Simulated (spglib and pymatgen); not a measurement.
# LaIn2: a form to analyse

An unreduced description of a crystal follows.

```xyz
6
Lattice="-9.1722 0.6105 0.7667 -8.3592 4.4389 7.4448 5.0309 3.6810 1.7632" Properties=species:S:1:pos:R:3 pbc="T T T"
In    -6.8836     1.8499     2.7093
In    -9.7280     2.4522     3.6647
In    -9.4080     3.9591     6.2933
In   -15.5628     4.7819     7.5255
La    -3.3770     0.8523     1.0885
La   -13.2346     3.4497     5.2855
```

Determine the space group and list the independent atoms.

Orthorhombic, point group mmm, Pearson symbol oI12; the primitive cell holds 6 atoms. Sites, in one of the equivalent choices of origin:

Space group Imma (No. 74); a = 4.7821 Å, b = 7.7405 Å, c = 9.2244 Å, α = 90.00°, β = 90.00°, γ = 90.00°

```tsv
atom	site	symmetry	x	y	z
La	4e	mm2	0.0000	0.2500	0.5595
In	8h	m..	0.0000	0.0532	0.1598
```

Coordinates from mp-22282 of the Materials Project (computed, not measured). (spglib and pymatgen; tolerance 0.01 Å.)
